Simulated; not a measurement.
This cell was written in a non-standard basis with a shifted origin.

```xyz
6
Lattice="2.4077 4.2501 0.0000 0.0000 0.0000 8.6886 2.4077 0.0000 -4.3443" Properties=species:S:1:pos:R:3 pbc="T T T"
Nb     2.2939     1.7024     4.4403
Nb     3.4978     3.8275     2.2682
Si     3.4978     2.5296    -2.0760
Si     1.0901     0.8753     6.6124
Si     2.2939     0.4045     0.0961
Si     2.2939     3.0004     0.0960
```

Problem. Determine the space group and list the independent atoms.

Solution. Orthorhombic, point group mmm, Pearson symbol oF24; the primitive cell holds 6 atoms. Sites, in one of the equivalent choices of origin:

Space group Fddd, origin choice 1 (No. 70); a = 4.815 Å, b = 8.500 Å, c = 8.689 Å, α = 90.00°, β = 90.00°, γ = 90.00°

```
atom  site  symmetry       x       y       z
----  ----  --------  ------  ------  ------
Si     16f       .2.  0.0000  0.3473  0.0000
Nb      8a       222  0.0000  0.0000  0.0000
```

The structure was relaxed: PBE, not spin-polarised, no dispersion term. The cell is a decorated prototype, which may or may not be a known phase. By spglib and pymatgen, symprec 0.01 Å.
